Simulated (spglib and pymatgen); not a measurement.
Space group P6₃/mmc (No. 194); a = 3.7307 Å, b = 3.7307 Å, c = 7.2394 Å, α = 90.00°, β = 90.00°, γ = 120.00°

```
atom  site  symmetry       x       y       z
----  ----  --------  ------  ------  ------
Zr      2a      -3m.  0.0000  0.0000  0.0000
Be      2c      -6m2  0.3333  0.6667  0.2500
Si      2d      -6m2  0.6667  0.3333  0.2500
```

In the conventional cell, repeated periodically, the Zr atom at (0.0000, 0.0000, 0.0000) of the first cell is removed; no atom relaxes.

**Question.** What space group results, and how do the sites split?

**Answer.** Trigonal, point group -3m (order 12, from 24), Pearson symbol hP5. Geometry alone; nothing is said of energy. Sites in one of the equivalent settings:

Space group P-3m1 (No. 164); a = 3.7307 Å, b = 3.7307 Å, c = 7.2394 Å, α = 90.00°, β = 90.00°, γ = 120.00°

```json
[
 {"atom": "Zr", "site": "1b", "symmetry": "-3m.", "x": "0.0000", "y": "0.0000", "z": "0.5000"},
 {"atom": "Be", "site": "2d", "symmetry": "3m.", "x": "0.3333", "y": "0.6667", "z": "0.2500"},
 {"atom": "Si", "site": "2d", "symmetry": "3m.", "x": "0.6667", "y": "0.3333", "z": "0.2500"}
]
```

Coordinates from mp-10200 of the Materials Project (computed, not measured). By spglib and pymatgen, symprec 0.01 Å.
